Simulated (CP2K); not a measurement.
A self-consistent single point of CaF2 (Fm-3m, 3 atoms in the cell) with CP2K.

Method of the run: CP2K 2026.2 with PBE, GPW, DZVP-MOLOPT-SR-GTH basis, GTH-PBE potentials (GTH_POTENTIALS).

The change in words: lattice scaled by 0.98. Reference geometry:
```
CELL_PARAMETERS angstrom
      3.91061     0.00000     0.00000
      1.95530     3.38668     0.00000
      1.95530     1.12889     3.19300
ATOMIC_POSITIONS crystal
  Ca 0.00000 0.00000 0.00000
  F  0.25000 0.25000 0.25000
  F  0.75000 0.75000 0.75000
```

Reference input (self-consistent single point, DFT PBE, GPW, DZVP-MOLOPT-SR-GTH basis, GTH-PBE potentials (GTH_POTENTIALS)): CUTOFF = 550 Ry; REL_CUTOFF = 60 Ry; SMEAR/METHOD = FERMI_DIRAC; ELECTRONIC_TEMPERATURE = 116.05 K; KPOINTS/SCHEME = MONKHORST-PACK 8 8 8; GAMMA_CENTERED = T; XC_FUNCTIONAL = PBE; Ca/BASIS_SET = DZVP-MOLOPT-SR-GTH-q10; Ca/POTENTIAL = GTH-PBE-q10; F/BASIS_SET = DZVP-MOLOPT-SR-GTH-q7; F/POTENTIAL = GTH-PBE-q7; METHOD = GPW. This run's input differs from it in these lines:

```diff
@@ -64,5 +64,5 @@
     &CELL
-      A 3.91060700 0.00000000 0.00000000
-      B 1.95530400 3.38668500 0.00000000
-      C 1.95530400 1.12889500 3.19299800
+      A 3.83239600 0.00000000 0.00000000
+      B 1.91619800 3.31895200 0.00000000
+      C 1.91619800 1.10631700 3.12913800
       PERIODIC XYZ
```

The program printed (abridged):

```
 SCF WAVEFUNCTION OPTIMIZATION

  Step     Update method      Time    Convergence         Total energy    Change
     1 NoMix/Diag. 0.40E+00      -     1.97934988       -85.5612268734 -8.56E+01
     2 Broy./Diag. 0.40E+00      -     0.07211794       -82.8922817401  2.67E+00
     3 Broy./Diag. 0.40E+00      -     0.01866756       -85.0690626179 -2.18E+00
     4 Broy./Diag. 0.40E+00      -     0.00499519       -85.3820087751 -3.13E-01
     5 Broy./Diag. 0.40E+00      -     0.00429600       -85.4025467089 -2.05E-02
     6 Broy./Diag. 0.40E+00      -     0.00317150       -85.5065392794 -1.04E-01
   [... 3 lines left out ...]
    10 Broy./Diag. 0.40E+00      -     0.00001657       -85.4792940987 -5.80E-05
    11 Broy./Diag. 0.40E+00      -     0.00000057       -85.4792445819  4.95E-05
    12 Broy./Diag. 0.40E+00      -     0.00000038       -85.4792470773 -2.50E-06
    13 Broy./Diag. 0.40E+00      -     0.00000004       -85.4792442446  2.83E-06
  *** SCF run converged in    13 steps ***

  Overlap energy of the core charge distribution:               0.00000000000000
  Self energy of the core charge distribution:               -200.95686333546368
  Core Hamiltonian energy:                                     53.50392773138137
  Hartree energy:                                              76.63540527030104
  Exchange-correlation energy:                                -14.66171391078177
  Electronic entropic energy:                                  -0.00000000000000
  Fermi energy:                                                 0.30957348162981

  Total energy:                                               -85.47924424456305
  Total energy (extrapolated to T->0):                        -85.47924424456305

   [... lines left out ...]

 STRESS| Analytical stress tensor [bar]
 STRESS|                        x                   y                   z
 STRESS|      x        6.24194563441E+04   9.52734642212E+01   6.73685156067E+01
 STRESS|      y        9.52734642212E+01   6.23090337934E+04   3.94136543150E+01
 STRESS|      z        6.73685156067E+01   3.94136543150E+01   6.22825141308E+04
 STRESS| 1/3 Trace                                             6.23370014228E+04
```

The run converged in 13 iterations. Against the reference run the free energy goes up by 17.2 meV/atom, the pressure goes from 0.71 to 6.23 GPa and the gap on the mesh goes from 7.086 to 7.466 eV.

The starting cell has typed, rounded lattice constants, without a prior relaxation at this level. Its lattice was rescaled by a random factor within 2.5 % of one. For this run, on top of that: lattice scaled by 0.98. Values carry the incompleteness of an atom-centred basis. With a pressure of about 6 GPa the cell is away from its equilibrium volume at this level.
